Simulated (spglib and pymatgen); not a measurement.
Simulated powder pattern, Cu Kα, λ = 1.54184 Å (kinematic, ideal powder, no thermal factors, no anomalous dispersion; the 14 strongest lines at most, above 1 %, up to 2θ = 90°):

```json
[
 {"2θ (°)": "17.55", "I/Imax (%)": "51"},
 {"2θ (°)": "23.16", "I/Imax (%)": "100"},
 {"2θ (°)": "26.58", "I/Imax (%)": "72"},
 {"2θ (°)": "29.21", "I/Imax (%)": "14"},
 {"2θ (°)": "35.54", "I/Imax (%)": "31"},
 {"2θ (°)": "40.69", "I/Imax (%)": "21"},
 {"2θ (°)": "42.85", "I/Imax (%)": "63"},
 {"2θ (°)": "47.34", "I/Imax (%)": "15"},
 {"2θ (°)": "48.87", "I/Imax (%)": "12"},
 {"2θ (°)": "54.75", "I/Imax (%)": "10"},
 {"2θ (°)": "55.11", "I/Imax (%)": "19"},
 {"2θ (°)": "60.22", "I/Imax (%)": "23"},
 {"2θ (°)": "64.15", "I/Imax (%)": "18"},
 {"2θ (°)": "65.74", "I/Imax (%)": "12"}
]
```

Q: Pick the candidate that matches the pattern.
(A) RbBiF6, R-3, hexagonal axes (No. 148), a = b = 7.6815 Å, c = 7.7658 Å, α = β = 90.00°, γ = 120.00°
(B) RbVF3, Pm-3m (No. 221), a = b = c = 4.1816 Å, α = β = γ = 90.00°
(C) Rb3BiCl6, Fm-3m (No. 225), a = b = c = 11.5036 Å, α = β = γ = 90.00°
(D) RbCdF3, Pm-3m (No. 221), a = b = c = 4.4250 Å, α = β = γ = 90.00°

A: A, RbBiF6, R-3, hexagonal axes (No. 148), a = b = 7.6815 Å, c = 7.7658 Å, α = β = 90.00°, γ = 120.00°

Other candidates: RbCdF3, DFT-relaxed, Materials Project mp-6951; Rb3BiCl6, DFT-relaxed, Materials Project mp-1110734; RbVF3, DFT-relaxed, Materials Project mp-556424.

Structure: Materials Project mp-27421, relaxed with DFT. (spglib and pymatgen; tolerance 0.01 Å.)
